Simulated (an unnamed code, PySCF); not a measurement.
Isomers of C3H6OSi: 1 is C1=CO[SiH2]C1, 2 is [SiH2]1OC(=C)C1; one conformer of each (the lowest of an xTB search), B3LYP-D3(BJ)/def2-TZVP minima.
Isomer 1 (charge 0, multiplicity 1):
```json
[
 {"atom": "C", "x (Å)": "1.0461", "y (Å)": "-0.6604", "z (Å)": "-0.0766"},
 {"atom": "C", "x (Å)": "1.3132", "y (Å)": "0.6188", "z (Å)": "-0.3351"},
 {"atom": "O", "x (Å)": "0.2886", "y (Å)": "1.5394", "z (Å)": "-0.3051"},
 {"atom": "Si", "x (Å)": "-1.1518", "y (Å)": "0.7467", "z (Å)": "0.0810"},
 {"atom": "C", "x (Å)": "-0.4031", "y (Å)": "-0.9834", "z (Å)": "0.2338"},
 {"atom": "H", "x (Å)": "1.8185", "y (Å)": "-1.4165", "z (Å)": "-0.0887"},
 {"atom": "H", "x (Å)": "2.2793", "y (Å)": "1.0401", "z (Å)": "-0.5757"},
 {"atom": "H", "x (Å)": "-1.7143", "y (Å)": "1.3093", "z (Å)": "1.3282"},
 {"atom": "H", "x (Å)": "-2.1296", "y (Å)": "0.9226", "z (Å)": "-1.0151"},
 {"atom": "H", "x (Å)": "-0.5221", "y (Å)": "-1.4174", "z (Å)": "1.2299"},
 {"atom": "H", "x (Å)": "-0.8248", "y (Å)": "-1.6992", "z (Å)": "-0.4765"}
]
```
Isomer 2 (charge 0, multiplicity 1, Z-matrix in Å and degrees):
```
C
C 1 1.3230
H 2 1.0799 1 120.00
H 2 1.0809 3 118.98 1 180.00
O 1 1.3984 2 124.11 3 180.00
C 1 1.5271 2 131.99 3 0.01
H 6 1.0888 1 113.70 2 62.87
H 6 1.0888 7 109.21 1 128.15
Si 5 1.6913 1 93.49 2 -179.97
H 9 1.4793 5 113.20 1 -117.42
H 9 1.4793 10 109.38 5 127.24
```

No zero-point or thermal terms.

Correlated levels freeze the cores. Rows in 6-31G* carry no dispersion term and start afresh at each structure (6-31G* with six Cartesian d functions). MP2/6-31G* freezes PySCF's default core.

The values were computed with the unnamed code (Gaussian basis) for Hartree–Fock, density functionals and correlated methods; PySCF for 6-31G* rows.

Give the electronic energy of isomer 2 less that of isomer 1 at the level HF/6-31G*.

15.7 kcal/mol

What electronic energy of isomer 2 less that of isomer 1 does SCS-MP2/cc-pV(T+d)Z give?

14.1 kcal/mol

What electronic energy of isomer 2 less that of isomer 1 does MP2/6-31G* give?

14.9 kcal/mol

The unnamed code is a program for electronic structure.
